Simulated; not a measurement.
# Straining Si2WN4 (monolayer): density functionals against G0W0, part 3 of 4

Wanted: gap changes of Si2WN4 (monolayer) under several strains (per length; ions relaxed at each).

A semilocal functional, HSE06 and G0W0, plane waves, PAW. Known limits of the many-body steps: not at the basis limit; coarse mesh for a sheet; no spin-orbit coupling; bindings not settled in the k mesh.

So far. Step 13 (Biaxial in xy -4.0 %: G0W0): The gap on the mesh goes from 2.55 eV to 3.48 eV, a correction of +0.92 eV. Between the two edge states, bare exchange in place of the xc potential would open the gap by 6.40 eV, and correlation takes back 5.48 eV. Step 14 (Biaxial in xy -4.0 %: excitons): The lowest singlet stands at 3.344 eV, 0.755 eV under the least direct gap on its mesh.

## Step 15: Biaxial in xy -4.0 %: PBE+SOC

This step: DFT, PBE with spin-orbit coupling, plane waves, PAW; PAW set soft_1.

input.yaml reads:

```yaml
crystal:
  lattice:
    - [2.797403006, 0.0, 0.0]
    - [-1.398701503, 2.4226220678, 0.0]
    - [0.0, 0.0, 37.2]
  atoms:
    - { symbol: W, position: [0.0, 0.0, 0.5] }
    - { symbol: "N", position: [0.3333333333, 0.6666666667, 0.5347388602] }
    - { symbol: "N", position: [0.3333333333, 0.6666666667, 0.4652611398] }
    - { symbol: Si, position: [0.3333333333, 0.6666666667, 0.5815026799] }
    - { symbol: Si, position: [0.3333333333, 0.6666666667, 0.4184973201] }
    - { symbol: "N", position: [0.6666666667, 0.3333333333, 0.5965200934] }
    - { symbol: "N", position: [0.6666666667, 0.3333333333, 0.4034799066] }
  periodic: [true, true, false]
kpoints:
  mp_grid: { grid: [9, 9, 1] }
  band_path:
    path: [[0.0, 0.0, 0.0], [0.5, 0.0, 0.0], [0.3333333333, 0.3333333333, 0.0]]
    npoints: 1
hamiltonian:
  xc: pbe
  pseudopotentials: { kind: paw_fr, paw: { folder: soft_1 } }
scf:
  occupations: { method: fermi_dirac, width: 0.02 }
  n_extra_bands: 12
magnetization:
  noncollinear: true
  spin_orbit: true
output:
  eigenvalues: true
```

On the command line:

```bash
$ dft run input.yaml --threads 4 --pin off --max-ram 17510MiB --backend cpu --events-out ev --progress --plain --runs-dir out
```

Numbers of over 12 decimals in the logs are rounded to 6 here.

Output:

```text
[...]
Crystal: 7 atoms, lattice volume = 252.106 Å³
Basis set: ecut = 420 eV, 5009 PW (Γ)
Bands: 54, of which v1, the nominal top of the filled ones, is band 42 counted from 1 (41 counted from 0)
Symmetry: 12 space group operations + 12 with time reversal
[...]
k-points: 12 of 81 (time reversal used)
Projection manifold: j_resolved (fully-relativistic pseudo-atomic orbitals)
[...]
k-point 1: bands = [... 38 lower, -7.8071, -7.8071, -5.9389, -5.9389, -2.7429, -2.7429, -2.3016, -2.3016, ... 8 higher]
  k-point 2: bands = [... 38 lower, -8.0692, -8.0692, -6.6198, -6.6198, -2.6912, -2.6912, -2.1330, -2.1330, ... 8 higher]
  k-point 11: bands = [... 38 lower, -8.0479, -7.9420, -5.7464, -5.3861, -2.4863, -2.4848, -0.9475, -0.7231, ... 8 higher]
  ° read free of the cell's end (the report's vacuum.weakly_bound_levels)
[key lines of the parts left out:]
SCF converged after 10 iterations
Magnetization: |M| = 0.0000 μB,  M = (+0.0000, +0.0000, +0.0000) μB
Free energy (F): -13224.110547 eV
Fermi energy:    -4.161240 eV
```

The job ended after 32 s (4 threads of Arm Neoverse V1, shared host; peak memory 1.4 GiB).

Numbers from this step:

| Item | Value |
| --- | --- |
| gap | 2.361 eV |
| valence top at | K |
| conduction bottom at | M |
| least direct gap | 2.900 eV |
| ionisation potential (top face) | 5.386 eV |
| electron affinity (top face) | 3.025 eV |

The gap stands −0.19 eV against PBE.

## Step 16: Biaxial in xy -4.0 %: HSE06

This step: DFT, HSE06, plane waves, PAW; PAW set soft_1.

input.yaml, the sections that differ from step 15:

```yaml
kpoints:
  mp_grid: { grid: [6, 6, 1] }
  band_path:
    path: [[0.0, 0.0, 0.0], [0.5, 0.0, 0.0], [0.3333333333, 0.3333333333, 0.0]]
    npoints: 1
hamiltonian:
  xc: hse06
  pseudopotentials: { kind: paw, paw: { folder: soft_1 } }
scf:
  occupations: { method: fixed }
  n_extra_bands: 6
# crystal, output: as in step 15
# magnetization: removed
```

Output:

```text
[...]
Crystal: 7 atoms, lattice volume = 252.106 Å³
Basis set: ecut = 420 eV, 5009 PW (Γ)
Bands: 27, of which v1, the nominal top of the filled ones, is band 21 counted from 1 (20 counted from 0)
Symmetry: 12 space group operations
[...]
k-points: 7 of 36 (time reversal used)
[...]
k-point 0: bands = [... 17 lower, -9.2970, -8.6953, -8.6953, -6.3542, -2.1174, -2.1174, -0.8465, -0.8465, ... 2 higher]
  k-point 1: bands = [... 17 lower, -9.6963, -9.3320, -8.9397, -6.9426, -2.4761, -2.0545, -0.9572, -0.0596, ... 2 higher]
  k-point 2: bands = [... 17 lower, -10.1402, -9.0442, -8.7102, -7.7141, -1.9256, -1.6070, -1.2025, -0.3715, ... 2 higher]
  k-point 6: bands = [... 17 lower, -9.9980, -9.4086, -9.0556, -6.1594, -2.3746, -0.1825, -0.1674, 0.3221, ... 2 higher]
  the weakly bound empty levels are not read free of the cell's end (exact_exchange)
[key lines of the parts left out:]
Free energy (F): -13201.411981 eV
Fermi energy:    -6.159417 eV
```

Run time: 50 s. Hardware: 4 threads; peak memory 3.1 GiB; 3 min of CPU time.

This step gave:

* gap: 3.530 eV
* valence top at: K
* conduction bottom at: M
* least direct gap: 3.785 eV
* ionisation potential (top face): 6.159 eV
* electron affinity (top face): 2.630 eV

The gap stands +0.98 eV against PBE.

## Step 17: Uniaxial along x -4.0 %: PBE

This step: DFT, PBE, plane waves, PAW; PAW set soft_1.

The cell differs from the one that the last finished run ended in (b 2.797 → 2.885 Å, γ 120.0 → 119.0°).

input.yaml reads:

```yaml
crystal:
  lattice:
    - [2.797403006, 0.0, 0.0]
    - [-1.398701503, 2.523564654, 0.0]
    - [0.0, 0.0, 37.2]
  atoms:
    - { symbol: W, position: [0.0059159079, 0.0118318158, 0.5] }
    - { symbol: "N", position: [0.3373259312, 0.6746518625, 0.5342116836] }
    - { symbol: "N", position: [0.3373259312, 0.6746518625, 0.4657883164] }
    - { symbol: Si, position: [0.3320300563, 0.6640601127, 0.5810843297] }
    - { symbol: Si, position: [0.3320300563, 0.6640601127, 0.4189156703] }
    - { symbol: "N", position: [0.6610193918, 0.3220387836, 0.5953211673] }
    - { symbol: "N", position: [0.6610193918, 0.3220387836, 0.4046788327] }
  periodic: [true, true, false]
kpoints:
  mp_grid: { grid: [9, 9, 1] }
  band_path:
    path: [[0.0, 0.0, 0.0], [0.5, 0.0, 0.0], [0.3333333333, 0.3333333333, 0.0]]
    npoints: 1
hamiltonian:
  xc: pbe
  pseudopotentials: { kind: paw, paw: { folder: soft_1 } }
scf:
  occupations: { method: fermi_dirac, width: 0.02 }
  n_extra_bands: 6
output:
  eigenvalues: true
  write_density: true
  write_potential: true
  elf: true
  volumetric_format: npy
```

Output:

```text
[...]
Crystal: 7 atoms, lattice volume = 262.611 Å³
Basis set: ecut = 420 eV, 5161 PW (Γ)
Bands: 27, of which v1, the nominal top of the filled ones, is band 21 counted from 1 (20 counted from 0)
Symmetry: 4 space group operations
[...]
k-points: 25 of 81 (time reversal used)
[...]
k-point 1: bands = [... 17 lower, -8.3346, -7.9202, -7.7639, -5.6750, -2.6796, -1.9866, -1.6064 (-1.6064°), -0.9610 (-0.9610°), ... 2 higher]
  k-point 2: bands = [... 17 lower, -8.4228, -8.2388, -7.9164, -6.4542, -2.4285, -1.8714, -1.3520, -0.2532 (-0.2532°), ... 2 higher]
  k-point 24: bands = [... 17 lower, -8.2724, -8.1525, -7.9826, -6.6149, -2.2071, -1.0561, -0.4720, -0.1145, ... 2 higher]
  ° read free of the cell's end (the report's vacuum.weakly_bound_levels)
[key lines of the parts left out:]
SCF converged after 10 iterations
Free energy (F): -13199.831327 eV
Fermi energy:    -4.188491 eV
```

The job ended after 11 s (4 threads; peak memory 0.6 GiB).

This step gave:

```yaml
gap: 2.338 eV
valence_top_at: Γ
conduction_bottom_at: M
least_direct_gap: 2.704 eV
ionisation_potential_top_face: 5.404 eV
electron_affinity_top_face: 3.066 eV
```

The gap is indirect, with the least direct gap 0.37 eV higher.

## Step 18: Uniaxial along x -4.0 %: G0W0

This step: G0W0 on PBE, plane waves, PAW; PAW set soft_1.

input.yaml, the sections that differ from step 17:

```yaml
kpoints:
  mp_grid: { grid: [6, 6, 1] }
scf:
  occupations: { method: fixed }
gw:
  n_empty_bands: 288
  ecut_chi: 60.0
  qp_bands: [v2, c2]
  qp_kpoints: band_edges
  screening: { model: contour_deformation }
# crystal, hamiltonian: as in step 17
# output: removed
```

Output:

```text
[...]
Crystal: 7 atoms, lattice volume = 262.611 Å³
Basis set: ecut = 420 eV, 5161 PW (Γ)
Bands: 28, of which v1, the nominal top of the filled ones, is band 21 counted from 1 (20 counted from 0)
Symmetry: 4 space group operations
[...]
k-points: 13 of 36 (time reversal used)
[...]
1    23     -1.9544   -15.6621    -3.8068   -20.5683  0.7735    -0.8322    -0.8550  root
[...]
11    20     -7.4809   -22.0056     3.4613   -18.4848  0.7637    -7.5404    -7.5404  root
    11    21     -6.4547   -20.1499     1.8216   -18.1341  0.7798    -6.6494    -6.6489  root
    11    22     -3.0668    -8.3474    -4.0343   -13.2765  0.8092    -2.1599    -2.1720  root
    11    23     -2.5839    -8.1891    -4.1410   -13.3188  0.8064    -1.5794    -1.5951  root
[key lines of the parts left out:]
SCF converged after 10 iterations
Free energy (F): -13199.827690 eV
Fermi energy:    -5.405915 eV
```

Elapsed: 4.2 min, on 4 threads; peak memory 2.3 GiB.

This step gave:

* bands summed: 309
* plane waves in the screening matrix: 261
* G0W0 gap on the mesh: 3.244 eV
* k of the valence top: 0, 0, 0
* k of the conduction bottom: -0.5, 0, 0
* starting gap on the mesh: 2.339 eV
* least direct G0W0 gap on the computed points: 3.631 eV

The gap on the mesh goes from 2.34 eV to 3.24 eV, a correction of +0.90 eV. Between the two edge states, bare exchange in place of the xc potential would open the gap by 6.25 eV, and correlation takes back 5.35 eV.

## Step 19: Uniaxial along x -4.0 %: excitons

This step: Bethe-Salpeter equation with static RPA screening on PBE, plane waves, PAW; PAW set soft_1.

input.yaml: that of step 18 with these lines changed.

```diff
@@ -15,3 +15,3 @@
 kpoints:
-  mp_grid: { grid: [6, 6, 1] }
+  mp_grid: { grid: [9, 9, 1] }
 hamiltonian:
@@ -22,6 +22,14 @@
 gw:
-  n_empty_bands: 288
-  ecut_chi: 60.0
-  qp_bands: [v2, c2]
-  qp_kpoints: band_edges
-  screening: { model: contour_deformation }
+  n_empty_bands: 123
+  ecut_chi: 90
+  qp_bands: [v1, c1]
+  qp_kpoints: []
+  bse:
+    transition_bands: [v2, c3]
+    qp_source: scissors
+    spin: singlet
+    broadening: 0.05
+    e_max: 6
+    de: 0.05
+    n_excitons: 12
+    scissors: 0.929
```

Output:

```text
[...]
Crystal: 7 atoms, lattice volume = 262.611 Å³
Basis set: ecut = 420 eV, 5161 PW (Γ)
Bands: 28, of which v1, the nominal top of the filled ones, is band 21 counted from 1 (20 counted from 0)
Symmetry: 4 space group operations
[...]
k-points: 25 of 81 (time reversal used)
[...]
k-point 24: bands = [... 17 lower, -8.2724, -8.1525, -7.9826, -6.6148, -2.2070, -1.0561, -0.4720, -0.1144, ... 3 higher]
  ° read free of the cell's end (the report's vacuum.weakly_bound_levels)
--- G₀W₀: static screening alone, 81 q-points, 123 empty bands' worth ---
[...]
no quasiparticle row is asked (gw.qp_kpoints: []): no self-energy is formed
[...]
direct gap over the transition bands E_g = 3.6329 eV
[...]
solver: dense (486 poles)
[...]
[key lines of the parts left out:]
SCF converged after 10 iterations
Free energy (F): -13199.831327 eV
Fermi energy:    -5.404299 eV
```

Run time: 4.4 min. Hardware: 4 threads; peak memory 1.3 GiB.

This step gave:

```
lowest singlet exciton                                         : 2.899 eV
binding of the lowest state below the direct gap               : 0.7337 eV
first strong exciton (over a fiftieth of the strongest listed) : 2.899 eV
direct gap of the transition levels                            : 3.633 eV
transitions in the window                                      : 486
```

The lowest singlet stands at 2.899 eV, 0.734 eV under the least direct gap on its mesh.

## Step 20: Uniaxial along x -4.0 %: PBE+SOC

This step: DFT, PBE with spin-orbit coupling, plane waves, PAW; PAW set soft_1.

input.yaml: that of step 19 with these lines changed.

```diff
@@ -16,20 +16,19 @@
   mp_grid: { grid: [9, 9, 1] }
+  band_path:
+    path: [[0.0, 0.0, 0.0], [0.5, 0.0, 0.0], [0.3333333333, 0.3333333333, 0.0]]
+    npoints: 1
 hamiltonian:
   xc: pbe
-  pseudopotentials: { kind: paw, paw: { folder: soft_1 } }
+  pseudopotentials: { kind: paw_fr, paw: { folder: soft_1 } }
 scf:
-  occupations: { method: fixed }
-gw:
-  n_empty_bands: 123
-  ecut_chi: 90
-  qp_bands: [v1, c1]
-  qp_kpoints: []
-  bse:
-    transition_bands: [v2, c3]
-    qp_source: scissors
-    spin: singlet
-    broadening: 0.05
-    e_max: 6
-    de: 0.05
-    n_excitons: 12
-    scissors: 0.929
+  occupations: { method: fermi_dirac, width: 0.02 }
+  n_extra_bands: 12
+magnetization:
+  noncollinear: true
+  spin_orbit: true
+output:
+  eigenvalues: true
+  write_density: true
+  write_potential: true
+  elf: true
+  volumetric_format: npy
```

Output:

```text
[...]
Crystal: 7 atoms, lattice volume = 262.611 Å³
Basis set: ecut = 420 eV, 5161 PW (Γ)
Bands: 54, of which v1, the nominal top of the filled ones, is band 42 counted from 1 (41 counted from 0)
Symmetry: 4 space group operations + 4 with time reversal
[...]
k-points: 25 of 81 (time reversal used)
Projection manifold: j_resolved (fully-relativistic pseudo-atomic orbitals)
[...]
k-point 1: bands = [... 38 lower, -7.7646, -7.7646, -5.6680, -5.6680, -2.7234, -2.7234, -1.9678, -1.9678, ... 8 higher]
  k-point 2: bands = [... 38 lower, -7.9060, -7.9060, -6.4388, -6.4388, -2.4896, -2.4896, -1.8404, -1.8404, ... 8 higher]
  k-point 24: bands = [... 38 lower, -7.9889, -7.9740, -6.7173, -6.4966, -2.3038, -2.1743, -1.1067, -0.9976, ... 8 higher]
  ° read free of the cell's end (the report's vacuum.weakly_bound_levels)
[key lines of the parts left out:]
SCF converged after 9 iterations
Magnetization: |M| = 0.0000 μB,  M = (+0.0000, +0.0000, +0.0000) μB
Free energy (F): -13224.452294 eV
Fermi energy:    -4.122125 eV
```

Wall time 73 s (4 threads); peak memory 1.8 GiB.

This step gave:

```
gap                             : 2.191 eV
valence top at                  : K
conduction bottom at            : M
least direct gap                : 2.488 eV
ionisation potential (top face) : 5.263 eV
electron affinity (top face)    : 3.072 eV
```

The gap stands −0.15 eV against PBE, and the valence top moves to (0.333, 0.333, 0.000).

## Step 21: Uniaxial along x -4.0 %: HSE06

This step: DFT, HSE06, plane waves, PAW; PAW set soft_1.

input.yaml: that of step 20 with these lines changed.

```diff
@@ -15,3 +15,3 @@
 kpoints:
-  mp_grid: { grid: [9, 9, 1] }
+  mp_grid: { grid: [6, 6, 1] }
   band_path:
@@ -20,10 +20,7 @@
 hamiltonian:
-  xc: pbe
-  pseudopotentials: { kind: paw_fr, paw: { folder: soft_1 } }
+  xc: hse06
+  pseudopotentials: { kind: paw, paw: { folder: soft_1 } }
 scf:
-  occupations: { method: fermi_dirac, width: 0.02 }
-  n_extra_bands: 12
-magnetization:
-  noncollinear: true
-  spin_orbit: true
+  occupations: { method: fixed }
+  n_extra_bands: 6
 output:
```

Output:

```text
[...]
Crystal: 7 atoms, lattice volume = 262.611 Å³
Basis set: ecut = 420 eV, 5161 PW (Γ)
Bands: 27, of which v1, the nominal top of the filled ones, is band 21 counted from 1 (20 counted from 0)
Symmetry: 4 space group operations
[...]
k-points: 13 of 36 (time reversal used)
[...]
k-point 0: bands = [... 17 lower, -8.9963, -8.8327, -8.5660, -5.9443, -2.2838, -1.6711, -1.0556, -0.8087, ... 2 higher]
  k-point 1: bands = [... 17 lower, -9.5173, -9.0839, -8.8142, -6.6870, -2.3209, -1.6364, -1.0206, -0.0790, ... 2 higher]
  k-point 2: bands = [... 17 lower, -9.9116, -8.8225, -8.5330, -7.5605, -1.6830, -1.3514, -1.1186, -0.2538, ... 2 higher]
  k-point 12: bands = [... 17 lower, -9.8438, -9.0097, -8.7268, -6.9398, -1.7875, -1.0870, -0.5112, 0.3768, ... 2 higher]
  the weakly bound empty levels are not read free of the cell's end (exact_exchange)
[key lines of the parts left out:]
Free energy (F): -13201.662120 eV
Fermi energy:    -5.944278 eV
```

Run time: 89 s. Hardware: 4 threads; peak memory 4.7 GiB; 5.5 min of CPU time.

This step gave:

```yaml
gap: 3.273 eV
valence_top_at: Γ
conduction_bottom_at: K
least_direct_gap: 3.326 eV
ionisation_potential_top_face: 5.944 eV
electron_affinity_top_face: 2.672 eV
```

The gap stands +0.93 eV against PBE, and the conduction bottom moves to (0.333, 0.333, 0.000).

## Step 22: Uniaxial along y +2.0 %: PBE

This step: DFT, PBE, plane waves, PAW; PAW set soft_1.

The cell differs from the one that the last finished run ended in (a 2.797 → 2.914 Å, b 2.885 → 2.958 Å, γ 119.0 → 119.5°).

input.yaml reads:

```yaml
crystal:
  lattice:
    - [2.9139614646, 0.0, 0.0]
    - [-1.4569807323, 2.5740359471, 0.0]
    - [0.0, 0.0, 37.2]
  atoms:
    - { symbol: W, position: [0.0027454943, 0.0054909885, 0.5] }
    - { symbol: "N", position: [0.3352829491, 0.6705658982, 0.533478854] }
    - { symbol: "N", position: [0.3352829491, 0.6705658982, 0.466521146] }
    - { symbol: Si, position: [0.3325428045, 0.6650856089, 0.5805088618] }
    - { symbol: Si, position: [0.3325428045, 0.6650856089, 0.4194911382] }
    - { symbol: "N", position: [0.6641348327, 0.3282696653, 0.5937352975] }
    - { symbol: "N", position: [0.6641348327, 0.3282696653, 0.4062647025] }
  periodic: [true, true, false]
kpoints:
  mp_grid: { grid: [9, 9, 1] }
  band_path:
    path: [[0.0, 0.0, 0.0], [0.5, 0.0, 0.0], [0.3333333333, 0.3333333333, 0.0]]
    npoints: 1
hamiltonian:
  xc: pbe
  pseudopotentials: { kind: paw, paw: { folder: soft_1 } }
scf:
  occupations: { method: fermi_dirac, width: 0.02 }
  n_extra_bands: 6
output:
  eigenvalues: true
```

Output:

```text
[...]
Crystal: 7 atoms, lattice volume = 279.024 Å³
Basis set: ecut = 420 eV, 5361 PW (Γ)
Bands: 27, of which v1, the nominal top of the filled ones, is band 21 counted from 1 (20 counted from 0)
Symmetry: 4 space group operations
[...]
k-points: 25 of 81 (time reversal used)
[...]
k-point 1: bands = [... 17 lower, -8.1582, -8.0643, -7.5020, -5.3077, -2.4986, -2.0910, -1.8455, -1.2452 (-1.2452°), ... 2 higher]
  k-point 2: bands = [... 17 lower, -8.5292, -8.4513, -7.5842, -6.0951, -2.2235, -2.0251, -1.5745, -0.5287, ... 2 higher]
  k-point 24: bands = [... 17 lower, -8.0861, -7.9351, -7.6827, -6.3794, -2.1113, -0.9741, -0.9634, -0.1592, ... 2 higher]
  ° read free of the cell's end (the report's vacuum.weakly_bound_levels)
[key lines of the parts left out:]
SCF converged after 10 iterations
Free energy (F): -13200.001689 eV
Fermi energy:    -4.124255 eV
```

It took 9.7 s on 4 threads; peak memory 0.58 GiB; 37 s of CPU time.

Numbers from this step:

* gap: 1.803 eV
* valence top at: Γ
* conduction bottom at: K
* least direct gap: 2.195 eV
* ionisation potential (top face): 5.019 eV
* electron affinity (top face): 3.216 eV

The gap is indirect, with the least direct gap 0.39 eV higher.

## Step 23: Uniaxial along y +2.0 %: G0W0

This step: G0W0 on PBE, plane waves, PAW; PAW set soft_1.

input.yaml, the sections that differ from step 22:

```yaml
kpoints:
  mp_grid: { grid: [6, 6, 1] }
scf:
  occupations: { method: fixed }
gw:
  n_empty_bands: 288
  ecut_chi: 60.0
  qp_bands: [v2, c2]
  qp_kpoints: band_edges
  screening: { model: contour_deformation }
# crystal, hamiltonian: as in step 22
# output: removed
```

Output:

```text
[...]
Crystal: 7 atoms, lattice volume = 279.024 Å³
Basis set: ecut = 420 eV, 5361 PW (Γ)
Bands: 28, of which v1, the nominal top of the filled ones, is band 21 counted from 1 (20 counted from 0)
Symmetry: 4 space group operations
[...]
k-points: 13 of 36 (time reversal used)
[...]
1    23     -2.0773   -15.4028    -3.8169   -20.2666  0.7630    -1.0026    -1.0304  root
[...]
11    20     -7.2051   -21.4554     3.6679   -17.3778  0.7597    -7.6183    -7.6148  root
    11    21     -6.2940   -19.6457     1.7420   -17.7367  0.7677    -6.4615    -6.4610  root
    11    22     -2.9808    -8.1445    -4.0312   -13.0332  0.8004    -2.1082    -2.1234  root
    11    23     -2.4917    -8.0991    -4.1303   -13.1832  0.7970    -1.5175    -1.5379  root
[key lines of the parts left out:]
SCF converged after 10 iterations
Free energy (F): -13199.999833 eV
Fermi energy:    -5.022999 eV
```

The job ended after 5.2 min (4 threads; peak memory 2.3 GiB).

This step gave:

```yaml
bands_summed: 309
plane_waves_in_the_screening_matrix: 269
g0w0_gap_on_the_mesh: 2.645 eV
k_of_the_valence_top: 0, 0, 0
k_of_the_conduction_bottom: 0.3333, 0.3333, 0
starting_gap_on_the_mesh: 1.802 eV
least_direct_g0w0_gap_on_the_computed_points: 3.015 eV
```

The gap on the mesh goes from 1.80 eV to 2.64 eV, a correction of +0.84 eV. Between the two edge states, bare exchange in place of the xc potential would open the gap by 5.10 eV, and correlation takes back 4.26 eV.

(Part 3 of 4 ends here.)

[Paths, hosts, dates, memory and timing lines, banners, echoed tables and standing remarks are left out of the program output.]

[Logs are printed without paths, hosts, clocks, repeated set-up lines and the standing remarks that a program may print on its own settings, such as how far it seeks lower states.]

[Runs of the session that timed out or met a known fault of the program may be left out.]

[Cells called generated may have been cut or substituted from an entry of the Crystallography Open Database or the Materials Project.]

[Hosts, paths, dates, database ids (printed as entryN), source tags and the programs' standing remarks are cut or masked in the printed files.]
